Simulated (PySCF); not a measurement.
C₂HO₃, multiplicity 2. Atoms are numbered in the order given.

```xyz
6

O      0.0880     2.0800     0.0000
C      0.0789     0.9139     0.0000
C     -0.1037    -0.4828     0.0000
O     -1.2309    -0.9637     0.0000
O      1.0595    -1.1750     0.0000
H      0.8165    -2.1162     0.0000
```
Charge 0, spin multiplicity 2.

Coordinates come from a B3LYP-D3(BJ)/def2-SVP optimisation. The geometry has at least one imaginary mode, so it is a saddle point at that level. The isomer is the one that the SMILES or the coordinates give; other isomers of the formula were not compared. One conformer was computed; it need not be the lowest.

These are B3LYP/def2-TZVP (PySCF) values and carry that method's errors.

ESP charges are fitted to the potential on shells at 1.4 to 2.0 van der Waals radii. Atomic charges (e):

| atom | meta-Löwdin | ESP fit | Mulliken spin |
|---|---|---|---|
| O1 | -0.20 | -0.23 | 0.23 |
| C2 | 0.34 | 0.41 | 0.41 |
| C3 | 0.42 | 0.35 | 0.09 |
| O4 | -0.45 | -0.44 | 0.24 |
| O5 | -0.47 | -0.53 | 0.04 |
| H6 | 0.37 | 0.45 | 0.00 |

Problem. Give the Mayer and Wiberg (Löwdin basis) orders of the bonds. (An estimate is asked for; the answer gives what the named calculation found.)

Solution. 
| bond | Mayer | Wiberg |
|---|---|---|
| O1–C2 | 2.27 | 2.97 |
| C2–C3 | 1.29 | 1.49 |
| C3–O4 | 1.86 | 2.53 |
| C3–O5 | 1.16 | 1.73 |
| O5–H6 | 0.86 | 0.96 |
